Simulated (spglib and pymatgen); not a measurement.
**Rb$_{2}$GaAs$_{2}$: a form to analyse**

Space group P2₁/c (No. 14); a = 9.1003 Å, b = 14.7401 Å, c = 11.7585 Å, α = γ = 90.00°, β = 118.28°

| atom | site | symmetry | x | y | z |
|---|---|---|---|---|---|
| Rb | 4e | 1 | 0.4932 | 0.3836 | 0.4317 |
| Rb | 4e | 1 | 0.2117 | 0.3874 | 0.0261 |
| Rb | 4e | 1 | 0.5880 | 0.1327 | 0.4058 |
| Rb | 4e | 1 | 0.0157 | 0.1285 | 0.0365 |
| Ga | 4e | 1 | 0.0005 | 0.9414 | 0.2581 |
| Ga | 4e | 1 | 0.1415 | 0.7154 | 0.2557 |
| As | 4e | 1 | 0.1995 | 0.5546 | 0.2576 |
| As | 4e | 1 | 0.6292 | 0.3080 | 0.2145 |
| As | 4e | 1 | 0.1062 | 0.2889 | 0.2707 |
| As | 4e | 1 | 0.7282 | 0.4639 | 0.2206 |

Primitive lattice vectors (Å):
```
 9.1003   0.0000   0.0000
 0.0000  14.7401   0.0000
-5.5703   0.0000  10.3553
```

Problem. Give the reciprocal lattice vectors (with 2π) and the volume of the Brillouin zone.

Solution. rows in 1/Å:
```
0.6904  0.0000  0.3714
0.0000  0.4263  0.0000
0.0000  0.0000  0.6068
```

Zone volume 0.1786 Å⁻³.

Problem. Reduce the Γ-centred 4×4×4 Monkhorst–Pack mesh by symmetry and time reversal: how many points are left?

Solution. 30 of 64.

The structure is the DFT-relaxed one (GGA, GGA+U or r2SCAN) of Materials Project entry mp-15416. By spglib and pymatgen, symprec 0.01 Å.
